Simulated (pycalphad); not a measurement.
Source of the numbers: pycalphad with the COST 507 light-alloy database (1999); pressure 1 atm. These are 1990s assessments: newer ones move some temperatures and phases. Amounts are mole fractions of atoms. Kinetics are ignored, which matters at the lower temperatures.

**Question.** Give the equilibrium state of Zn-0.37Cu (at.%) at 52 °C.

**Answer.** hcp (Zn), fraction 0.983, with 0.12 Cu at.%; hcp, fraction 0.017, with 15.3 Cu at.%.

In Cu-Zn the hcp model also describes the ε phase near CuZn₄.
